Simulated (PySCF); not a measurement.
Gas-phase reaction: SnF4 + 2 HF = SnH2F2 + 4 F

Computed with PySCF and rigid-rotor harmonic-oscillator thermochemistry at 1 bar. † marks an energy on the PBE0/def2-TZVP geometry and frequencies; other levels use their own. CCSD(T) freezes the core. Open shells (unrestricted): F (multiplicity 2, electronic degeneracy 6); the rest are closed-shell singlets. Spin-orbit splitting is ignored; it lowers the true energy and changes the entropy of F. Sn: scalar-relativistic def2 core potential, no spin-orbit coupling. SnH2F2: computed as isolated molecules; such fragments, hydroxides, amides, oligomers or adducts are transient or little studied in the gas. CCSD(T) isn't extrapolated to the basis-set limit; its ΔH°(298 K) is 1292.0 kJ in def2-SVP and 1400.0 kJ in def2-TZVPP. The harmonic model lacks anharmonicity and excited electronic states, which grow with temperature; levels with a mode under 35 cm⁻¹ are left out.

| level | ΔE electronic, kJ | ΔH°(298 K), kJ | ΔS°(298 K), J/K | ΔG°(1800 K), kJ |
|---|---|---|---|---|
| BLYP/def2-TZVP† | 1460 | 1437 | 262 | 947 |
| CCSD(T)/def2-SVP† | 1314 | 1292 | 262 | 802 |
| CCSD(T)/def2-TZVPP† | 1422 | 1400 | 262 | 910 |
| M06-2X/def2-TZVP† | 1463 | 1440 | 262 | 950 |
| PBE/def2-SVP | 1457 | 1436 | 258 | 953 |
| PBE0/def2-TZVP | 1408 | 1386 | 262 | 895 |
| LDA/def2-TZVP† | 1743 | 1721 | 262 | 1231 |
| ωB97X-V/def2-TZVP† | 1431 | 1408 | 262 | 918 |
ΔH° is lowest at CCSD(T)/def2-SVP† and highest at LDA/def2-TZVP†. No reference value is set beside these.
